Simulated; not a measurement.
**Refining one setting for Na3CuO2 (R-3c, 12 atoms in the cell)**

```xyz
12
Lattice="3.3311 1.9232 4.5417 -3.3311 1.9232 4.5417 0.0000 -3.8464 4.5417" Properties=species:S:1:pos:R:3 pbc="T T T"
Na     2.4679     0.4282     7.9480
Na    -2.4679    -0.4282     5.6771
Na    -1.6048     1.9232     7.9480
Na     1.6048    -1.9232     5.6771
Na    -0.8632    -2.3514     7.9480
Na     0.8632     2.3514     5.6771
Cu     0.0000     0.0000     0.0000
Cu     0.0000     0.0000     6.8125
O      0.0000     0.0000     5.0233
O      0.0000     0.0000     8.6018
O      0.0000     0.0000     1.7892
O      0.0000     0.0000    11.8359
```

Method of the run: HSE06, default PAW files made with PBE (plane waves).

The starting cell comes from a database of computed structures (which also holds hypothetical and non-ambient phases and stackings), without a prior relaxation at this level. Its lattice was rescaled by a random factor within 2.5 % of one. The program's pressure includes its estimate of the finite-basis (Pulay) stress.

Held fixed: basis.ecutwfc = 420 eV; hamiltonian.xc = hse06; hamiltonian.pseudopotentials = {kind: paw} (the program's default PAW files); scf.occupations.method = fixed.

ΔF is the free energy per atom less that of the last row (4 4 4).

The series runs over kpoints.mp_grid.grid = 1 1 1; 2 2 2; 3 3 3; 4 4 4.

Q: From which setting on does the gap on the mesh stay within 0.05 eV of the last one?

A: From kpoints.mp_grid.grid = 2 2 2 on; the one before it is off by 0.38 eV.

Q: From which setting on does the largest force stay within 0.005 eV/Å of the last one?

A: From kpoints.mp_grid.grid = 2 2 2 on; the one before it is off by 0.029 eV/Å. The value it settles on is 0.044 eV/Å at this level of theory and with the other settings as held.

```
kpoints.mp_grid.grid  ΔF (meV/atom)  pressure (GPa)  largest force (eV/Å)  gap on the mesh (eV)  k-points  iterations
--------------------  -------------  --------------  --------------------  --------------------  --------  ----------
1 1 1                           3.9           -0.16                 0.073                 3.879         1          19
2 2 2                          0.36            0.01                 0.045                 3.502         4          21
3 3 3                         -0.03            0.01                 0.045                 3.516         6          21
4 4 4                          0.00            0.01                 0.044                 3.501        13          21
```

The gap is read on the k-point mesh of the run and can differ from the gap over the whole zone at this level.

Keys are those of the program.
